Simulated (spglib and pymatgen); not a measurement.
Cs₂NaAlF₆: one structure

```cif
data_Al6Cs12F36Na6
_chemical_formula_sum 'Cs12 Na6 Al6 F36'
_space_group_name_H-M_alt 'R-3m :H'
_space_group_IT_number 166
_space_group_name_Hall '-R 3 2"'
_cell_length_a 6.27687
_cell_length_b 6.27687
_cell_length_c 30.38908
_cell_angle_alpha 90.000
_cell_angle_beta 90.000
_cell_angle_gamma 120.000
loop_
_atom_site_label
_atom_site_type_symbol
_atom_site_symmetry_multiplicity
_atom_site_Wyckoff_symbol
_atom_site_fract_x
_atom_site_fract_y
_atom_site_fract_z
_atom_site_occupancy
Cs1 Cs 6 c 0.00000 0.00000 0.21946 1
Cs2 Cs 6 c 0.00000 0.00000 0.37186 1
Na1 Na 6 c 0.00000 0.00000 0.09790 1
Al1 Al 3 a 0.00000 0.00000 0.00000 1
Al2 Al 3 b 0.00000 0.00000 0.50000 1
F1 F 18 h 0.19284 0.38567 0.13186 1
F2 F 18 h 0.27270 0.13635 0.03617 1
```

Question: Treat the ions as point charges Cs +1, Na +1, Al +3, F -1: what are the Madelung potentials and the lattice sum per formula unit?

Answer: Ewald energy -97.67 eV per Cs2NaAlF6 (-9424 kJ/mol). Potentials: Cs (6c at 0.000, 0.000, 0.219) -8.41 V, Cs (6c at 0.000, 0.000, 0.372) -8.73 V, Na (6c) -11.02 V, Al (3a) -31.70 V, Al (3b) -31.96 V, F (18h at 0.193, 0.386, 0.132) 11.94 V, F (18h at 0.273, 0.136, 0.036) 11.96 V (zero of potential: the cell average). This is the point-charge term alone, without repulsion, polarisation or covalency.

Structure: Materials Project mp-6528, relaxed with DFT. Worked out with spglib and pymatgen to 0.01 Å.
